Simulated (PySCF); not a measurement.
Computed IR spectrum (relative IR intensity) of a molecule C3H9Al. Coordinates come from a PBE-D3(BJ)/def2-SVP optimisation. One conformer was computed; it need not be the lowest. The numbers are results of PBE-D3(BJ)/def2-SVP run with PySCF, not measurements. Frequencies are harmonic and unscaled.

```json
[
 {"ν (cm⁻¹)": "497", "relative intensity": "22"},
 {"ν (cm⁻¹)": "511", "relative intensity": "12"},
 {"ν (cm⁻¹)": "596", "relative intensity": "51"},
 {"ν (cm⁻¹)": "765", "relative intensity": "100"},
 {"ν (cm⁻¹)": "879", "relative intensity": "3.4"},
 {"ν (cm⁻¹)": "926", "relative intensity": "7.2"},
 {"ν (cm⁻¹)": "1082", "relative intensity": "2.5"},
 {"ν (cm⁻¹)": "1422", "relative intensity": "6.1"},
 {"ν (cm⁻¹)": "1845", "relative intensity": "53"},
 {"ν (cm⁻¹)": "1855", "relative intensity": "87"},
 {"ν (cm⁻¹)": "2879", "relative intensity": "9.0"},
 {"ν (cm⁻¹)": "2938", "relative intensity": "33"},
 {"ν (cm⁻¹)": "3012", "relative intensity": "18"},
 {"ν (cm⁻¹)": "3042", "relative intensity": "14"}
]
```

### Question
Which molecule gave these data?
(A) C[CH](C)[AlH2]
(B) C[CH2][AlH][CH3]
(C) CC[CH2][AlH2]
(D) [CH3][Al]([CH3])[CH3]

### Answer
A, C[CH](C)[AlH2]
